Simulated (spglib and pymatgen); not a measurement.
This cell was written in a non-standard basis with a shifted origin.

```cif
data_Nd6Pm2
_chemical_formula_sum 'Nd6 Pm2'
_space_group_name_H-M_alt 'P 1'
_space_group_IT_number 1
_cell_length_a 10.36354
_cell_length_b 9.74201
_cell_length_c 6.36097
_cell_angle_alpha 102.336
_cell_angle_beta 35.450
_cell_angle_gamma 122.134
loop_
_space_group_symop_operation_xyz
  'x, y, z'
loop_
_atom_site_label
_atom_site_type_symbol
_atom_site_fract_x
_atom_site_fract_y
_atom_site_fract_z
_atom_site_occupancy
Nd1 Nd 0.95587 0.91644 0.53557 1
Nd2 Nd 0.45587 0.91644 0.53557 1
Nd3 Nd 0.95587 0.41644 0.03557 1
Nd4 Nd 0.45587 0.41644 0.03557 1
Nd5 Nd 0.70587 0.66644 0.28557 1
Nd6 Nd 0.70587 0.16644 0.78557 1
Pm1 Pm 0.20587 0.16644 0.78557 1
Pm2 Pm 0.20587 0.66644 0.28557 1
```

### Question
Find the space group, the conventional cell and the occupied Wyckoff positions.

### Answer
Tetragonal, point group 4/mmm, Pearson symbol tI8; the primitive cell holds 4 atoms. Sites, in one of the equivalent choices of origin:

Space group I4/mmm (No. 139); a = b = 5.2175 Å, c = 10.3635 Å, α = β = γ = 90.00°

```
atom  site  symmetry       x       y       z
----  ----  --------  ------  ------  ------
Pm      2a     4/mmm  0.0000  0.0000  0.0000
Nd      4d      -4m2  0.0000  0.5000  0.2500
Nd      2b     4/mmm  0.0000  0.0000  0.5000
```

The structure is the DFT-relaxed one (GGA, GGA+U or r2SCAN) of Materials Project entry mp-1186244. Analysis: spglib and pymatgen, 0.01 Å.
